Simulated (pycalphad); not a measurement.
CALPHAD calculation (pycalphad, COST 507 light-alloy database (1999)), 1 atm. The database dates from 1999; later assessments differ in places, in temperatures and in the compounds included. Diffusion is slow at the low end, where real alloys seldom reach equilibrium.

# V-15.2Zr (at.%): equilibrium cooling sequence

| T (K) | phases above | phases below |
|---|---|---|
| 2005.7 | liquid | bcc + liquid |
| 1552.8 | bcc + liquid | bcc + V2ZR |

Changes were sought between steps of 40 K, so a narrower field can be missed.

Database names, with the compositions (at.%) that they take in these runs: V2ZR: V 67 Zr 33.
